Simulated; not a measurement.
# Pt(111) / 1 layer Au(111) / Pt(111): resistance against film thickness

Wanted: interface resistance and thickness dependence for Pt(111) / 1 layer Au(111) / Pt(111).

Program: an electronic-structure code. Level of theory: plane-wave DFT, PBE, PAW files; ballistic transport by layer matching (Landauer), zero bias; PAW set soft_1. Results are calculated unless marked as measured.

## (1) Starting point

The cell holds 9 atoms: 8 Pt and 1 Au. Its edges and angles: a = 2.773 Å, b = 2.773 Å, c = 20.660 Å, α = 90.0°, β = 90.0°, γ = 120.0°. It derives from Pt and Au. Regions: lead, 8 atoms (8 Pt); films, 1 atom (1 Au). The structure is stacked along c, and the current runs across the ab planes.

## (2) With 1 layer

The film is laid into the lead at the lead's in-plane lattice, and the cell closes on the lead's own image. The mesh across the current, 30×30, is finer than the density's, because channels open and close sharply across the zone. Energies from -1 to 1 eV in steps of 0.036 eV cover the slope of the Fermi function at 300 K, so the program can form a conductance.

input.yaml reads:

```yaml
crystal:
  lattice:
    - [2.7731313745, 0.0, 0.0]
    - [-1.3865656872, 2.4016022183, 0.0]
    - [0.0, 0.0, 20.6602036816]
  atoms:
    - { symbol: Pt, position: [0.0, 0.0, 0.0547974338] }
    - { symbol: Pt, position: [0.3333333333, 0.6666666667, 0.1643923013] }
    - { symbol: Pt, position: [0.6666666667, 0.3333333333, 0.2739871688] }
    - { symbol: Pt, position: [0.0, 0.0, 0.3835820364] }
    - { symbol: Au, position: [0.3333333333, 0.6666666667, 0.5] }
    - { symbol: Pt, position: [0.6666666667, 0.3333333333, 0.6164179636] }
    - { symbol: Pt, position: [0.0, 0.0, 0.7260128312] }
    - { symbol: Pt, position: [0.3333333333, 0.6666666667, 0.8356076987] }
    - { symbol: Pt, position: [0.6666666667, 0.3333333333, 0.9452025662] }
kpoints:
  mp_grid: { grid: [15, 15, 2] }
hamiltonian:
  xc: pbe
  pseudopotentials: { kind: paw, paw: { folder: soft_1 } }
scf:
  occupations: { method: fermi_dirac, width: 0.1 }
output:
  transmission: { leads: [[0, 1]], kmesh: [30, 30], e_range: [-1.0, 1.0], de: 0.036 }
  write_potential: true
  write_density: true
  volumetric_format: npy
  elf: true
```

On the command line:

```console
dft run input.yaml --threads 4 --pin off --max-ram 8192MiB --backend cpu --events-out ev --progress --plain --runs-dir out
```

Numbers of over 12 decimals in the logs are rounded to 6 here.

Log:

```text
Engine: dft, x86_64-unknown-linux-gnu
Pseudopotentials: kind: paw
Pseudopotential: Pt, paw, valence charge 18, recommended cutoff 420 eV (normal), soft_1/Pt.paw
Pseudopotential: Au, paw, valence charge 19, recommended cutoff 420 eV (normal), soft_1/Au.paw
Functional definition: PBE
  parameter kappa = 0.804
  parameter beta = 0.066725
  exchange = pbe_x(kappa = kappa, mu = beta*pi^2/3)
  correlation = pbe_c(beta = beta)
Crystal: 9 atoms, lattice volume = 137.596 Å³
Basis set: ecut = 420 eV, 2697 PW (Γ)
Bands: 98, of which v1, the nominal top of the filled ones, is band 82 counted from 1 (81 counted from 0)
Symmetry: 12 space group operations
Space group: P-3m1 (ITA 164), of the structure as read, at distance tolerance 5.2e-5 Å
k-points: 54 of 450
Non-local potential: Pt, projectors of the file, l = 0: 3, l = 1: 2, l = 2: 2, l = 3: 1
Non-local potential: Au, projectors of the file, l = 0: 3, l = 1: 2, l = 2: 2, l = 3: 1
PAW form: soft (Blöchl's): semilocal exchange-correlation on the pseudo side does not see the compensation charge
PAW one-centre angular grid: Pt, 590 points (default); XC on 64 Gauss nodes
PAW one-centre angular grid: Au, 590 points (default); XC on 64 Gauss nodes
Initial density: superposition of atomic densities (chi_scale 0.1, normalization cell, long waves of neutral atoms (reshape's long-wave potential 4.48 eV rms, cloud 2.72 Å wide))
Initial wavefunctions: pseudopotential atomic-orbital guess
Functional: x = pbe(κ = 0.804, μ = 0.219515), c = pbe(β = 0.066725)
SCF iter   1: F=—  HF=-113355.508424 eV  |F-HF|=—  |Δ(HF+E_count)|=         —  Δρ=1.51e-1  dr2=2.24e2  ethr=3.10e-3  ⟨swp⟩=5.4  Hψ=16370  notcnv=0  defer=125
preconditioner: auto → Kerker (q_TF=auto, 2.806 Å⁻¹)  [metal: Δε(μ)=0.004 eV  Ē_g=9.104 eV  σ=0.100 eV  W_gap=0.01  n_scr=60 (ndim 8)  ℏωp=30.2 eV  f_vac=0.000  D(μ)=11.25/eV (n_scr^D=138)]
SCF iter   2: F=—  HF=-113351.231213 eV  |F-HF|=—  |Δ(HF+E_count)|=    4.28e0  Δρ=8.20e-2  dr2=7.64e1  ethr=3.10e-3  ⟨swp⟩=2.0  Hψ=9368  notcnv=0  defer=263
SCF iter   3: F=—  HF=-113349.211768 eV  |F-HF|=—  |Δ(HF+E_count)|=    2.02e0  Δρ=2.43e-2  dr2=1.34e1  ethr=3.10e-3  ⟨swp⟩=2.4  Hψ=7949  notcnv=0  defer=263
SCF iter   4: F=—  HF=-113349.036605 eV  |F-HF|=—  |Δ(HF+E_count)|=   1.75e-1  Δρ=1.58e-2  dr2=7.55e0  ethr=3.10e-3  ⟨swp⟩=1.0  Hψ=6041  notcnv=0  defer=260
SCF iter   5: F=—  HF=-113348.882440 eV  |F-HF|=—  |Δ(HF+E_count)|=   1.54e-1  Δρ=9.24e-3  dr2=3.09e0  ethr=3.10e-3  ⟨swp⟩=1.0  Hψ=5001  notcnv=0  defer=260
SCF iter   6: F=—  HF=-113348.819592 eV  |F-HF|=—  |Δ(HF+E_count)|=   6.28e-2  Δρ=4.53e-3  dr2=6.52e-1  ethr=1.89e-3  ⟨swp⟩=1.4  Hψ=5725  notcnv=0  defer=272
SCF iter   7: F=—  HF=-113348.807892 eV  |F-HF|=—  |Δ(HF+E_count)|=   1.17e-2  Δρ=1.45e-3  dr2=5.20e-2  ethr=4.00e-4  ⟨swp⟩=1.1  Hψ=5427  notcnv=0  defer=283
SCF iter   8: F=—  HF=-113348.807040 eV  |F-HF|=—  |Δ(HF+E_count)|=   8.52e-4  Δρ=2.46e-4  dr2=1.01e-3  ethr=3.19e-5  ⟨swp⟩=1.0  Hψ=5190  notcnv=0  defer=283
SCF iter   9: F=—  HF=-113348.807038 eV  |F-HF|=—  |Δ(HF+E_count)|=   2.17e-6  Δρ=8.00e-5  dr2=1.82e-4  ethr=6.19e-7  ⟨swp⟩=1.0  Hψ=5005  notcnv=0  defer=283
SCF iter  10: F=—  HF=-113348.807036 eV  |F-HF|=—  |Δ(HF+E_count)|=   2.17e-6  Δρ=1.52e-5  dr2=7.90e-7  ethr=1.12e-7  ⟨swp⟩=1.0  Hψ=5005  notcnv=0  defer=283
SCF iter  11: F=—  HF=-113348.807038 eV  |F-HF|=—  |Δ(HF+E_count)|=   1.47e-6  Δρ=4.39e-6  dr2=1.28e-7  ethr=6.13e-11  ⟨swp⟩=10.8  Hψ=17859  notcnv=0
SCF iter  12: F=-113348.807038 eV  HF=-113348.807038 eV  |F-HF|=1.13e-8  |Δ(HF+E_count)|=   3.89e-9  Δρ=1.11e-6  dr2=1.22e-8  ethr=6.13e-11  ⟨swp⟩=2.0  Hψ=9804  notcnv=0
SCF 1 converged in 12 iterations: F = -113348.807038 eV  dr2 = 1.22e-8
  greatest PAW one-centre occupation: 1.000 electrons in one spin orbital (limit 2), on the Au atom at site 4 (counted from 0), in its partial waves of l = 0
transmission: 337 of 3367 steps passed
transmission: 674 of 3367 steps passed
[...]
transmission: 3367 of 3367 steps passed
SCF converged after 12 iterations
Free energy (F): -113348.807038 eV
Harris-Foulkes:  -113348.807038 eV  (|F-HF|=1.13e-8)
Internal energy: -113348.369526 eV  (E = F + TS)
E sigma→0 (E₀):  -113348.588282 eV
Entropy (-TS):   -0.437512 eV (-48.612 meV/atom)
Fermi energy:    23.027294 eV
--- Per-component energies (eV) ---
  E_band       = -1236.014162
  E_kinetic    = 5357.831256
  E_local      = -13134.575775  (includes V_loc(G=0)·N_el)
  E_nonlocal   = 1728.799064
  E_hartree    = 5091.774881
  E_xc         = -2076.359146
  E_vxc        = -2435.952952  (∫ρ·V_xc dr)
  E_paw        = -85602.370717  (= ΣΔE_a)
  E_vpaw       = -2935.677160  (= ΣTr[D̂ρ^β])
  E_aug_tail   = 0.010924  (compensation charges beyond the density's cutoff)
  E_ewald      = -24713.480014
  E_smearing   = -0.437512  (= −TS)
  E_closure    = 0.000000  (closes the sum)
  Σ components = -113348.807038   (vs F -113348.807038, Δ=0.00e0)
--- Band table (eV; the first three rows and the last of 54) ---
  k-point 0: bands = [... 78 lower, 21.5377, 21.5377, 21.7953, 21.9350, 21.9955, 21.9955, 22.3041, 22.3041, ... 12 higher]
  k-point 1: bands = [... 78 lower, 21.3859, 21.6124, 21.6124, 21.8754, 21.8754, 22.4281, 22.4298, 22.4298, ... 12 higher]
  k-point 2: bands = [... 78 lower, 21.4356, 21.4650, 21.6492, 21.7682, 21.9085, 22.1500, 22.4099, 22.6985, ... 12 higher]
  k-point 53: bands = [... 78 lower, 22.7949, 22.8434, 22.8434, 27.0589, 27.4543, 27.4543, 27.5213, 27.5213, ... 12 higher]
--- Transmission ---
  basis      : 61 plane waves across, 37 finite elements along
  points     : 91, standing for a mesh of 30 x 30
  filling    : by the input's occupations and mesh, since the crystals that have channels conduct as metals do. If one of these is a semiconductor, that mesh has misplaced its level
  energies   : 56 from -1.000000 to 0.980000 eV about the Fermi level, 0.036000 eV apart; the leads are filled to 0.000000 eV, and channels, transmission and decay are at 0.008000 eV
  crystal 0  : Pt1, at the sites [0, 1], period 2.2643 Å, over 18.11 Å; its Hamiltonian steps by up to 1.6 meV
    offset         : up to 0.0000 Å between an atom of the period and one for which it stands
    filled         : 18.3 meV over the level at which it is neutral
    channels       : 1.718889e0 a spin
    conductance    : 1.9971e15 S/m² at 300 K; may be off by some 0.0 % by where its bands' edges are placed, 2.9 % from the k-mesh, 2.8 % from the distance to neutral
    slowest decay  : 0.0701 /Å at (0.3333, 0.3000)
  junction   : crystal 0 to crystal 0, 0.70 to 19.09 Å
    transmission   : 7.922313e-1 a spin
    conductance    : 9.2543e14 S/m² at 300 K (9.1890e14 on every other point, 9.2257e14 on every other energy)
    error estimate : 0.3 % from the energy spacing and 0.2 % from band edges of the leads and from resonances (wavevectors taken as independent; lower de), 3.0 % from the k-mesh, 0.9 % from the steps of its leads' Hamiltonians or their offsets (lay more layers), 2.0 % from the distance to neutral
    resistance     : 5.7987e-4 Ω µm² beyond half of each lead's own
```

Run time: 90 s. Hardware: 4 threads of Intel Xeon Platinum 8488C (Sapphire Rapids), shared host; peak memory 0.91 GiB.

This step gave:

* free energy: -113348.8070 eV
* energy at zero smearing: -113348.5883 eV
* Fermi energy: 23.03 eV
* cell area: 6.660 Å²
* step of the lead's potential: 1.6 meV
* ballistic conductance of the lead: 2.00e15 S/m²
* estimated errors of the lead's conductance: 0, 2.9, 2.8 % (band edges, k-mesh, distance from neutral)
* lead conductance per cell: 1.717 G₀
* conductance of the junction: 9.25e14 S/m²
* junction conductance per cell: 0.7955 G₀
* estimated errors of the junction's conductance: 0.3, 0.2, 3, 0.9, 2 % (energy step, band edges, k-mesh, leads' steps, distance from neutral)
* area resistance that the stack adds (contact term taken off, spin by spin): 0.5799 fΩ m²

Per spin. The transmission, zone mean by energy, zero at the Fermi level:

```
energy (eV)  transmission, zone mean
     -1.000                    0.837
     -0.964                    0.836
     -0.892                    0.796
     -0.856                    0.787
     -0.784                    0.825
     -0.748                    0.834
     -0.676                    0.889
     -0.640                    0.919
     -0.568                    0.960
     -0.532                    0.967
     -0.496                    0.969
     -0.460                    0.969
     -0.424                    0.963
     -0.352                    0.942
     -0.316                    0.957
     -0.244                    0.958
     -0.208                    0.951
     -0.136                    0.919
     -0.100                    0.885
     -0.028                    0.821
      0.008                    0.792
      0.080                    0.717
      0.116                    0.664
      0.188                    0.638
      0.224                    0.611
      0.296                    0.593
      0.332                    0.590
      0.404                    0.587
      0.440                    0.578
      0.512                    0.591
      0.548                    0.592
      0.620                    0.596
      0.656                    0.597
      0.728                    0.599
      0.764                    0.606
      0.836                    0.639
      0.872                    0.647
      0.944                    0.652
      0.980                    0.655
```

Per spin. The open channels, zone mean, lead by energy, zero at the Fermi level:

```
energy (eV)  open channels, zone mean, lead
     -1.000                            1.59
     -0.892                            1.53
     -0.820                            1.61
     -0.712                            1.63
     -0.640                            1.63
     -0.532                            1.79
     -0.424                            1.73
     -0.352                            1.79
     -0.244                            1.97
     -0.136                            2.04
     -0.064                            1.85
      0.008                            1.72
      0.044                            1.58
      0.116                            1.35
      0.224                            1.18
      0.332                           0.977
      0.404                           0.883
      0.512                           0.623
      0.620                           0.657
      0.692                            0.67
      0.800                           0.737
      0.872                           0.683
      0.980                           0.697
```

Transmission over k1 and k2. At 0.0080 eV from the Fermi level.

Ten even steps from '_' (0.00) to '@' (1.23), each cell a mean:
```
++%%##%%##****##%%####****####%%**__**==------++--==----++..
++##%%@@##++++%%======++++**@@@@##++##==..__--::::::..__::++
##%%==@@@@@@%%%%******##%%%%@@@@@@++####==__--________::__==
**##::%%@@@@@@%%%%########%%@@@@@@%%--**##==--::______..--==
++****##%%%%@@@@%%##########%%@@@@%%%%**##**==++::..__..--++
++##%%..##%%%%%%%%%%########%%%%%%%%%%##::####++==--::::--==
****%%__########%%%%%%########%%%%########--++##**++::____==
####++++################******##############++%%==##**--::++
**%%::##%%%%##########******++******##########%%##--####++==
==##**@@@@%%%%%%######**++++++++++****####%%%%%%@@%%##%%==--
##%%%%@@@@@@@@%%%%%%####**++==..++****##%%%%%%@@@@@@@@@@%%##
++==++%%%%%%@@%%%%%%####****++++++++++**####%%%%%%%%@@@@####
++--==%%**==%%%%%%########******++********########%%%%##::%%
##++--++##**==%%################******##################--##
**==____--****##--++########%%%%########%%%%##########__%%**
++--::::::--==++%%++--######%%%%%%########%%%%%%%%####__%%##
++++--::__..--**++**####%%%%%%@@%%##########%%@@%%%%%%####**
**----..____..::--++##++++%%@@@@@@%%########%%%%@@@@@@##--##
##==..::________--..++##**++@@@@@@%%%%########%%@@@@@@@@--##
**++..__::::..::--__..==##**%%@@@@##**##::::::%%##**%%@@%%##
==--==::::----==--..::==**..**%%##**==++####%%##++==**%%%%##
##==--##****++++==++****##..**##**--%%##******++**####%%--##
```
Columns: k1 (b1) from -0.5 to 0.467; rows upwards: k2 (b2) from -0.5 to 0.467.

Open channels over k1 and k2. At 0.0080 eV from the Fermi level.

Ten even steps from '0' (0.00) to '9' (3.00), each cell a mean:
```
997655679776556994335569665333
668865686666558966533364445333
663976665336667794655365006535
664666664333366666466664100366
668666666333346666668668524368
699363666633336666364897666567
669333335664336663333377664336
667553333466536663333357666334
663663333335533653333346645643
864866644444354633444466666666
599966666666556655666666667999
986686666555533654355555666956
634654664333335634553333446636
633365665333336653665333336666
663356685333336663356643333396
665556669735356663334665535398
696353697786666663333366666697
666300156666566666333356666656
664540056466548666553356666836
633353346333566995564447658976
833346686443358964468898644688
585566676665559596666676666669
```
Columns: k1 (b1) from -0.5 to 0.467; rows upwards: k2 (b2) from -0.5 to 0.467.

ELF in the ca plane at fractional y = 0.667, with atoms of Pt and Au within 0.2 Å of it. It is the smooth field of the valence electrons, not physical close to the nuclei.

Ten even steps from '0' (0.14) to '9' (0.73), each cell a mean:
```
44211122111354322244421111110124432223442111
44211122111354322244421111111134432223442111
33212344211233211233211134321123321112332123
21123666521122100122111356642112211011211236
11114777631111000012111469853111110001111147
11114677631111000012111469863111210001111147
21123676521112100122111357652111211011211236
33212344311233211233211134421112321112322123
```
Columns run along c (16.0 Å, from fractional 0.05 to 0.83 of the cell), rows up along a (2.8 Å). Atoms in or near the plane, at fractional coordinates: Pt at (0.16, 0.33), Au at (0.50, 0.33).

Electrostatic potential energy in the ca plane at fractional y = 0.667, with atoms of Pt and Au within 0.2 Å of it. With pseudopotentials it is smooth inside the atoms' cores, unlike the true potential.

Ten even steps from '0' (-35 eV) to '9' (25 eV), each cell a mean:
```
45899999999744799754689999999985468986458999
45899989999744799754689998999985468986458999
67899756899866899876899976689987679997678997
89997200489988999998999732258999899999899972
99995000179999999999999521137999999999999840
99995000179999999999999521137999999999999840
89997200389999999998999732248999999999899962
67899745799877899876899975579997789997679986
```
Columns run along c (16.0 Å, from fractional 0.05 to 0.83 of the cell; values clipped at the 3rd and 97th percentile), rows up along a (2.8 Å). Atoms in or near the plane, at fractional coordinates: Pt at (0.16, 0.33), Au at (0.50, 0.33).

Valence density in the ca plane at fractional y = 0.667, with atoms of Pt and Au within 0.2 Å of it. It is the smooth field of the valence electrons, not physical close to the nuclei.

Values in units of 1e0 e/Å³, 5 rows by 16 columns, each cell a mean:
```
1.5 0.3 0.4 0.3 1.5 0.7 1.2 1.1 0.3 0.4 0.3 1.4 0.8 1.1 1.2 0.3
0.9 0.4 1.4 0.4 1.0 0.5 0.7 0.7 0.5 1.4 0.3 0.9 0.5 0.7 0.7 0.6
0.3 1.3 7.1 1.2 0.4 0.2 0.3 0.3 1.9 7.7 0.8 0.3 0.2 0.3 0.3 2.5
0.3 1.6 8.7 1.4 0.3 0.2 0.2 0.3 2.4 9.8 1.0 0.3 0.2 0.2 0.3 3.1
0.7 0.6 2.7 0.6 0.6 0.4 0.6 0.5 0.8 2.7 0.4 0.6 0.4 0.5 0.6 1.0
```
Columns run along c (16.0 Å, from fractional 0.05 to 0.83 of the cell), rows up along a (2.8 Å). Atoms in or near the plane, at fractional coordinates: Pt at (0.16, 0.33), Au at (0.50, 0.33).

The lead's potential steps by 1.6 meV from period to period, small in itself. The program estimates the junction's conductance to 3 % from the k-mesh, 2 % from the leads' distance from neutral and 0.9 % from their steps.

By hand: 1/G − 1/G_lead = 1/0.9254 − 1/1.997 = 0.580 fΩ m² with G in 10¹⁵ S/m².

(Part 1 of 3 ends here.)

[Logs are printed without paths, hosts, clocks, repeated set-up lines and the standing remarks that a program may print on its own settings, such as how far it seeks lower states.]

[Hosts, paths, dates, database ids (printed as entryN), source tags and the programs' standing remarks are cut or masked in the printed files.]
